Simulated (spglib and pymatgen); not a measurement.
This cell was written in a non-standard basis with a shifted origin.

```
CELL_PARAMETERS angstrom
      5.08874     3.46500    -4.22811
      3.48846    -5.02290     2.52898
     -0.72156    -3.00669    -0.88568
ATOMIC_POSITIONS crystal
  B  0.42288 0.90108 0.65008
  B  0.68898 0.36802 0.94924
  B  0.92288 0.86802 0.68314
  B  0.18898 0.40108 0.91618
  Fe 0.99882 0.49179 0.13531
  Fe 0.61304 0.99179 0.24953
  Fe 0.11304 0.77731 0.46401
  Fe 0.49882 0.27731 0.34979
  W  0.37998 0.60466 0.40360
  W  0.87998 0.16444 0.84382
  W  0.23188 0.10466 0.75550
  W  0.73188 0.66444 0.19572
```

**Question.** Reduce this cell to its standard setting and name the space group.

**Answer.** Orthorhombic, point group mmm, Pearson symbol oP12; the primitive cell holds 12 atoms. Sites, in one of the equivalent choices of origin:

Space group Pnma (No. 62); a = 5.784 Å, b = 3.216 Å, c = 6.740 Å, α = β = γ = 90.00°

```json
[
 {"atom": "Fe", "site": "4c", "symmetry": ".m.", "x": "0.1428", "y": "0.2500", "z": "0.4429"},
 {"atom": "B", "site": "4c", "symmetry": ".m.", "x": "0.2665", "y": "0.2500", "z": "0.1331"},
 {"atom": "W", "site": "4c", "symmetry": ".m.", "x": "0.0299", "y": "0.2500", "z": "0.8240"}
]
```

Coordinates from mp-1103093 of the Materials Project (computed, not measured). (spglib and pymatgen; tolerance 0.01 Å.)
